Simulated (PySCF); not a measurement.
Gas-phase reaction: Al + Al2H6 + C3H3 (propargyl) ⇌ 3 AlCH3

Computed with PySCF and rigid-rotor harmonic-oscillator thermochemistry at 1 bar. † marks an energy on the PBE0/def2-TZVP geometry and frequencies; other levels use their own. 6-31G* has spherical d functions here. Open shells (unrestricted): Al (multiplicity 2, electronic degeneracy 6), C3H3 (propargyl) (multiplicity 2); the rest are closed-shell singlets. Spin-orbit splitting is ignored; it lowers the true energy and changes the entropy of Al. B3LYP is the form with VWN-RPA correlation. Al2H6, AlCH3: computed as isolated molecules; such fragments, hydroxides, amides, oligomers or adducts are transient or little studied in the gas. The harmonic model lacks anharmonicity and excited electronic states, which grow with temperature; levels with a mode under 35 cm⁻¹ are left out.

ΔH° and ΔS° at 298 K: B3LYP/6-31G* -250 kJ, 23 J/K; B3LYP/def2-TZVP† -238 kJ, 26 J/K; BLYP/def2-TZVP† -233 kJ, 26 J/K.

Problem. With the heat capacities included, give log10 K (1 bar) at 800, 1400, 1600, 2000, 2500 K from B3LYP/6-31G*, B3LYP/def2-TZVP†, BLYP/def2-TZVP†.

Solution. 
| T (K) | B3LYP/6-31G* | B3LYP/def2-TZVP† | BLYP/def2-TZVP† |
|---|---|---|---|
| 800 | 17.1 | 16.5 | 16.2 |
| 1400 | 9.5 | 9.3 | 9.1 |
| 1600 | 8.2 | 8.1 | 7.9 |
| 2000 | 6.3 | 6.2 | 6.1 |
| 2500 | 4.7 | 4.7 | 4.6 |
